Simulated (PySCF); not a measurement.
Br4Ge, singlet, at a GFN2-xTB geometry; DF-PBE/3-21G (PySCF).

Here is a job for PySCF.
```python
from pyscf import gto, scf, dft

mol = gto.Mole()
mol.atom = '''
    Br    2.025357   -0.868343    0.820539
    Ge    0.000000    0.000000   -0.000000
    Br   -1.126720   -1.661927   -1.223876
    Br   -1.342950    0.692710    1.801669
    Br    0.444314    1.837561   -1.398332
'''
mol.basis = '3-21g'
mol.charge = 0
mol.spin = 0
mol.verbose = 4
mol.build()

mf = dft.RKS(mol)
mf.xc = 'pbe'
mf = mf.density_fit(auxbasis='def2-universal-jkfit')
mf.kernel()
```

What the program printed (banner, timings and long lists left out):

```
PySCF version 2.14.0

[INPUT] verbose = 4
[INPUT] num. atoms = 5
[INPUT] num. electrons = 172
[INPUT] charge = 0
[INPUT] spin (= nelec alpha-beta = 2S) = 0
[INPUT] symmetry False subgroup None
[INPUT] Mole.unit = angstrom
[INPUT] Symbol           X                Y                Z      unit          X                Y                Z       unit  Magmom
[INPUT]  1 Br     2.025357000000  -0.868343000000   0.820539000000 AA    3.827370034471  -1.640930452183   1.550593984524 Bohr   0.0
[INPUT]  2 Ge     0.000000000000   0.000000000000   0.000000000000 AA    0.000000000000   0.000000000000   0.000000000000 Bohr   0.0
[INPUT]  3 Br    -1.126720000000  -1.661927000000  -1.223876000000 AA   -2.129192219070  -3.140586869020  -2.312790450428 Bohr   0.0
[INPUT]  4 Br    -1.342950000000   0.692710000000   1.801669000000 AA   -2.537807698985   1.309032183747   3.404660977119 Bohr   0.0
[INPUT]  5 Br     0.444314000000   1.837561000000  -1.398332000000 AA    0.839631773310   3.472487027182  -2.642464511215 Bohr   0.0

nuclear repulsion = 2021.08605753326
number of shells = 50
number of NR pGTOs = 270
number of NR cGTOs = 110
basis = 3-21g
ecp = {}

******** <class 'pyscf.df.df_jk.DFRKS'> ********
method = DFRKS
initial guess = minao
damping factor = 0
level_shift factor = 0
DIIS = <class 'pyscf.scf.diis.CDIIS'>
diis_start_cycle = 1
diis_space = 8
diis_damp = 0
SCF conv_tol = 1e-09
SCF conv_tol_grad = None
SCF max_cycles = 50
direct_scf = False
XC library pyscf.dft.libxc version 7.1.2
    S. Lehtola, C. Steigemann, M. J. T. Oliveira, and M. A. L. Marques,  SoftwareX 7, 1–5 (2018)
XC functionals = pbe
    J. P. Perdew, K. Burke, and M. Ernzerhof,  Phys. Rev. Lett. 77, 3865 (1996)
    J. P. Perdew, K. Burke, and M. Ernzerhof,  Phys. Rev. Lett. 78, 1396 (1997)
    J. P. Perdew, K. Burke, and M. Ernzerhof,  Phys. Rev. Lett. 77, 3865 (1996)
    J. P. Perdew, K. Burke, and M. Ernzerhof,  Phys. Rev. Lett. 78, 1396 (1997)
radial grids:
    Treutler-Ahlrichs [JCP 102, 346 (1995); DOI:10.1063/1.469408] (M4) radial grids

becke partition: Becke, JCP 88, 2547 (1988); DOI:10.1063/1.454033
pruning grids: <function nwchem_prune>
grids dens level: 3
symmetrized grids: False
atomic radii adjust function: <function treutler_atomic_radii_adjust>
small_rho_cutoff = 0
Set gradient conv threshold to 3.16228e-05
Initial guess from minao.
tot grids = 102336
init E= -12300.2895752192
  HOMO = -0.387141914465522  LUMO = -0.232236385395113  gap/eV = 4.21519
cycle= 1 E= -12312.2157436906  delta_E= -11.9  |g|= 0.461  |ddm|= 2.57
  HOMO = -0.247408993983761  LUMO = -0.162360305884048  gap/eV = 2.31429
cycle= 2 E= -12312.0582799942  delta_E= 0.157  |g|= 0.779  |ddm|= 2.04
  HOMO = -0.259807433167073  LUMO = -0.138980671718008  gap/eV = 3.28786
cycle= 3 E= -12312.2945367497  delta_E= -0.236  |g|= 0.0597  |ddm|= 1.37
  HOMO = -0.269066164475321  LUMO = -0.152386551079858  gap/eV = 3.17501
cycle= 4 E= -12312.2960086798  delta_E= -0.00147  |g|= 0.00901  |ddm|= 0.129
  HOMO = -0.268355560784421  LUMO = -0.151005866961563  gap/eV = 3.19325
cycle= 5 E= -12312.296045499  delta_E= -3.68e-05  |g|= 0.000214  |ddm|= 0.0165
  HOMO = -0.268358709656484  LUMO = -0.150997017105282  gap/eV = 3.19357
cycle= 6 E= -12312.2960455171  delta_E= -1.81e-08  |g|= 1.56e-05  |ddm|= 0.000302
  HOMO = -0.268358340043722  LUMO = -0.150996005282317  gap/eV = 3.19359
cycle= 7 E= -12312.2960455172  delta_E= -1.27e-10  |g|= 1.89e-06  |ddm|= 3.76e-05
  HOMO = -0.268358191035722  LUMO = -0.150996139019626  gap/eV = 3.19358
Extra cycle  E= -12312.2960455172  delta_E= 2.91e-11  |g|= 3.39e-06  |ddm|= 1.13e-05
converged SCF energy = -12312.2960455172
```
